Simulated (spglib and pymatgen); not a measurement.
Space group P4/nmm, origin choice 1 (No. 129); a = 4.383 Å, b = 4.383 Å, c = 9.330 Å, α = 90.00°, β = 90.00°, γ = 90.00°

```json
[
 {"atom": "Tb", "site": "2c", "symmetry": "4mm", "x": "0.5000", "y": "0.0000", "z": "0.2595"},
 {"atom": "Ni", "site": "2b", "symmetry": "-4m2", "x": "0.5000", "y": "0.5000", "z": "0.5000"},
 {"atom": "Sb", "site": "2a", "symmetry": "-4m2", "x": "0.0000", "y": "0.0000", "z": "0.0000"},
 {"atom": "Sb", "site": "2c", "symmetry": "4mm", "x": "0.0000", "y": "0.5000", "z": "0.3598"}
]
```

All Tb atoms are moved by 0.15 Å along [100], the rest is kept.

Task: Give the symmetry of the changed crystal and its independent sites.

Result: Orthorhombic, point group mm2 (order 4, from 16), Pearson symbol oP8. (No energy is implied.) Sites in one of the equivalent settings:

Space group Pmn2₁ (No. 31); a = c = 4.3832 Å, b = 9.3299 Å, α = β = γ = 90.00°

| atom | site | symmetry | x | y | z |
|---|---|---|---|---|---|
| Tb | 2a | m.. | 0.0000 | 0.2595 | 0.5342 |
| Ni | 2a | m.. | 0.5000 | 0.5000 | 0.5000 |
| Sb | 2a | m.. | 0.0000 | 0.0000 | 0.0000 |
| Sb | 2a | m.. | 0.5000 | 0.3598 | 0.0000 |

The structure is the DFT-relaxed one (GGA, GGA+U or r2SCAN) of Materials Project entry mp-1079028. Worked out with spglib and pymatgen to 0.01 Å.
